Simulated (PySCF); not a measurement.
Gas-phase reaction: 3 H2O + 3 GaH ⇌ Ga(OH)3 + Ga2H6

Computed with PySCF and rigid-rotor harmonic-oscillator thermochemistry at 1 bar. † marks an energy on the PBE0/def2-TZVP geometry and frequencies. MP2 freezes the core. All species are closed-shell singlets. B3LYP is the form with VWN-RPA correlation. Ga: all electrons, no relativistic terms. GaH, Ga(OH)3, Ga2H6: computed as isolated molecules; such fragments, hydroxides, amides, oligomers or adducts are transient or little studied in the gas. MP2 isn't extrapolated to the basis-set limit.

ωB97M-V/def2-TZVP† gives ΔH°(298 K) = -495 kJ.

### Question
What do HF/def2-TZVP†, MP2/def2-SVP†, B3LYP/def2-TZVP† give?

### Answer
HF/def2-TZVP†: -425 kJ; MP2/def2-SVP†: -589 kJ; B3LYP/def2-TZVP†: -429 kJ. For scale, ΔH°(298 K) is -495 kJ at this level, -547 kJ at ωB97X-V/def2-TZVP†, and runs from -643 to -391 kJ over the 19 levels computed.
